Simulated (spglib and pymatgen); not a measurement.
**Sc2InPd2: a form to analyse**

```
CELL_PARAMETERS angstrom
      7.50738     0.00000     0.00000
      0.00000     7.50738     0.00000
      0.00000     0.00000     6.77337
ATOMIC_POSITIONS crystal
  Sc 0.16087 0.16087 0.00000
  Sc 0.83913 0.83913 0.00000
  Sc 0.33913 0.66087 0.50000
  Sc 0.66087 0.33913 0.50000
  Sc 0.68089 0.31911 0.00000
  Sc 0.31911 0.68089 0.00000
  Sc 0.18089 0.18089 0.50000
  Sc 0.81911 0.81911 0.50000
  In 0.50000 0.00000 0.25000
  In 0.50000 0.00000 0.75000
  In 0.00000 0.50000 0.25000
  In 0.00000 0.50000 0.75000
  Pd 0.37027 0.37027 0.22983
  Pd 0.62973 0.62973 0.77017
  Pd 0.12973 0.87027 0.72983
  Pd 0.87027 0.12973 0.27017
  Pd 0.62973 0.62973 0.22983
  Pd 0.37027 0.37027 0.77017
  Pd 0.87027 0.12973 0.72983
  Pd 0.12973 0.87027 0.27017
```

Write the same structure as an XYZ file.


```xyz
20
Lattice="7.5074 0.0000 0.0000 0.0000 7.5074 0.0000 0.0000 0.0000 6.7734" Properties=species:S:1:pos:R:3 pbc="T T T"
Sc     1.2077     1.2077     0.0000
Sc     6.2997     6.2997     0.0000
Sc     2.5460     4.9614     3.3867
Sc     4.9614     2.5460     3.3867
Sc     5.1117     2.3957     0.0000
Sc     2.3957     5.1117     0.0000
Sc     1.3580     1.3580     3.3867
Sc     6.1494     6.1494     3.3867
In     3.7537     0.0000     1.6933
In     3.7537     0.0000     5.0800
In     0.0000     3.7537     1.6933
In     0.0000     3.7537     5.0800
Pd     2.7798     2.7798     1.5567
Pd     4.7276     4.7276     5.2166
Pd     0.9739     6.5334     4.9434
Pd     6.5334     0.9739     1.8300
Pd     4.7276     4.7276     1.5567
Pd     2.7798     2.7798     5.2166
Pd     6.5334     0.9739     4.9434
Pd     0.9739     6.5334     1.8300
```

Structure: Materials Project mp-1209130, relaxed with DFT. (spglib and pymatgen; tolerance 0.01 Å.)
